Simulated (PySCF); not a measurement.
C₂H₃BO₃, SMILES O=C1COB1O. Atoms are numbered in the order given.

```xyz
9

O     -1.3133     1.6150     0.0000
C     -0.4240     0.8037     0.0000
C      1.1218     0.9379     0.0000
O      1.2767    -0.5157     0.0000
B     -0.0731    -0.7878     0.0000
O     -0.6313    -2.0121     0.0000
H      1.5599     1.3900     0.9047
H      1.5599     1.3900    -0.9047
H     -1.5987    -1.9891     0.0000
```
Charge 0, spin multiplicity 1.

The structure is a stationary point at TPSSh-D3(BJ)/def2-SVP. The structure was generated by enumeration, and PubChem lists no compound with its InChIKey, so it may never have been made. The values are those of a single conformer.

Calculation: PBE/pcSseg-1 (PySCF).

GIAO shieldings, no solvent; atoms alike by connectivity are averaged. δ = σ(ref) − σ: ¹⁷O against H2O (σ = 334.3 ppm); ¹³C against TMS (σ = 182.0 ppm); ¹¹B against BF3 (σ = 83.9 ppm); ¹H against TMS (σ = 31.49 ppm), references at their B3LYP-D3(BJ)/def2-TZVP geometries, non-relativistic.

Computed chemical shifts:
```csv
nucleus,atoms,count,δ (ppm)
¹⁷O,O1,1,811.0
¹⁷O,O4,1,214.9
¹⁷O,O6,1,124.6
¹³C,C2,1,235.8
¹³C,C3,1,92.3
¹¹B,B5,1,16.1
¹H,"H7, H8",2,4.95
¹H,H9,1,4.20
```
